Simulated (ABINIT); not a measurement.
ABINIT is run on HfTeSe (P3m1, 3 atoms in the cell), and the run fails. The aim is a self-consistent single point with DFT, LDA (PW92), plane waves, PAW (JTH v2.0 LDA PAW).

Cell that was meant: a = 3.9384 Å, b = 3.9384 Å, c = 6.8644 Å, α = 90.00°, β = 90.00°, γ = 120.00°.

Part of the input:

```
tsmear 0.1 eV
nband 17
kptopt 1
ngkpt 1 1 1
nshiftk 1
shiftk 0 0 0
nstep 100
```

Output (repeated stretches shortened):

```
--- !BeginCycle
solver: {iscf: 17, nstep: 100, nline: 4, wfoptalg: 10, }
tolerances: {tolvrs: 1.00E-10, }
...

     iter   Etot(hartree)      deltaE(h)  residm     nres2
 ETOT  1  -66.807241010391    -6.681E+01 1.520E+00 6.646E+00
 ETOT  2  -68.257848056611    -1.451E+00 7.596E-03 1.804E+01
 ETOT  3  -68.170890364243     8.696E-02 1.160E-03 8.255E+00
 ETOT  4  -68.130114793554     4.078E-02 1.096E-03 2.327E+00
 ETOT  5  -68.121550249018     8.565E-03 1.119E-03 4.206E-01
   [... 91 lines left out ...]
 ETOT 97  -68.119384651901    -1.077E-04 5.483E-09 1.253E-02
 ETOT 98  -68.119276985561     1.077E-04 5.561E-09 8.487E-05
 ETOT 99  -68.119276981001     4.561E-09 4.989E-11 8.229E-05
 ETOT  100  -68.119276989971    -8.971E-09 6.184E-12 8.660E-05

 Cartesian components of stress tensor (hartree/bohr^3)
  sigma(1 1)= -7.05674725E-04  sigma(3 2)=  0.00000000E+00
  sigma(2 2)= -7.05674725E-04  sigma(3 1)=  0.00000000E+00
  sigma(3 3)=  7.69324712E-05  sigma(2 1)=  6.13910724E-15
 scprqt:  WARNING -
  nstep=  100 was not enough SCF cycles to converge;
  density residual=  8.660E-05 exceeds tolvrs=  1.000E-10

 ----iterations are completed or convergence reached----

 reduced coordinates (array xred) for    3 atoms
       0.000000000000      0.000000000000      0.981770000000
   [... lines left out ...]
 Fermi (or HOMO) energy (hartree) =  -0.09353   Average Vxc (hartree)=  -0.33979
   [... lines left out ...]
 Eigenvalues (hartree) for nkpt=   1  k points:
   0.03278
   0.00000

--- !EnergyTerms
kinetic             :  1.19368770910550E+01
hartree             :  1.89144684781392E+01
xc                  : -1.94055242176588E+01
Ewald energy        : -4.21582268401775E+01
psp_core            :  8.91755703285776E+00
local_psp           : -2.82760727409554E+01
internal            : -6.81196198982388E+01
'-kT*entropy'       :  6.72049437972982E-04
total_energy        : -6.81189478488008E+01
total_energy_eV     : -1.85361083805304E+03
...

-Cartesian components of stress tensor (GPa)         [Pressure=  1.3087E+01 GPa]
- sigma(1 1)= -2.07616637E+01  sigma(3 2)=  0.00000000E+00
- sigma(2 2)= -2.07616637E+01  sigma(3 1)=  0.00000000E+00
- sigma(3 3)=  2.26343107E+00  sigma(2 1)=  1.80618741E-10

 Calculation completed.
```

Q: What is wrong, and how is it fixed?

A: The fault is a single k-point for a small metallic cell. One k-point cannot sample the Fermi surface of a small cell. To fix it, use a converged k-point mesh. The run ended unconverged after 100 iterations.

The sound input it was made from differs as follows (other fixes are possible):
```diff
-ngkpt 1 1 1
+ngkpt 7 7 4
```

With that input, the run converged in 15 iterations: free energy E − TS -1863.78 eV; Fermi level (on the code's own zero) -3.52 eV; pressure -6.20 GPa; largest force (vector length) 0.662 eV/Å (DFT, LDA (PW92), plane waves, PAW (JTH v2.0 LDA PAW)).

On the sound input: the starting cell comes from a database of computed structures (which also holds hypothetical and non-ambient phases and stackings), without a prior relaxation at this level. Its lattice was rescaled by a random factor within 2.5 % of one. With a pressure of about -6 GPa the cell is away from its equilibrium volume at this level.
